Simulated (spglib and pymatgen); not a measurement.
**Li₃AlF₆ in C2/c**

Space group C2/c (No. 15); a = 14.017 Å, b = 8.341 Å, c = 9.738 Å, α = γ = 90.00°, β = 95.05°

| atom | site | symmetry | x | y | z |
|---|---|---|---|---|---|
| Li | 4e | 2 | 0.0000 | 0.1867 | 0.2500 |
| Li | 8f | 1 | 0.2024 | 0.1409 | 0.4324 |
| Li | 8f | 1 | 0.1677 | 0.2915 | 0.0519 |
| Li | 8f | 1 | 0.0219 | 0.6513 | 0.0370 |
| Li | 8f | 1 | 0.3582 | 0.3516 | 0.2315 |
| Al | 4a | -1 | 0.0000 | 0.0000 | 0.0000 |
| Al | 8f | 1 | 0.1622 | 0.4973 | 0.2955 |
| F | 8f | 1 | 0.0943 | 0.3430 | 0.2013 |
| F | 8f | 1 | 0.0708 | 0.0038 | 0.1617 |
| F | 8f | 1 | 0.2358 | 0.3489 | 0.3912 |
| F | 8f | 1 | 0.0717 | 0.1598 | 0.4368 |
| F | 8f | 1 | 0.2693 | 0.1561 | 0.1142 |
| F | 8f | 1 | 0.3993 | 0.1528 | 0.3038 |
| F | 8f | 1 | 0.2488 | 0.4804 | 0.1655 |
| F | 8f | 1 | 0.4238 | 0.3437 | 0.0620 |
| F | 8f | 1 | 0.4189 | 0.0076 | 0.0700 |

Q: Decompose the zone-centre vibrations into irreducible representations and say which are IR or Raman active.

A: Point group 2/m, 60 atoms in the primitive cell, 180 modes. Γ = 43Ag + 44Bg + 46Au + 47Bu. Acoustic: Au + 2Bu. IR active: 45Au + 45Bu. Raman active: 43Ag + 44Bg. Silent: none. (Labels as in phonopy's character tables, standard setting.)

Coordinates from mp-15254 of the Materials Project (computed, not measured). (spglib and pymatgen; tolerance 0.01 Å.)
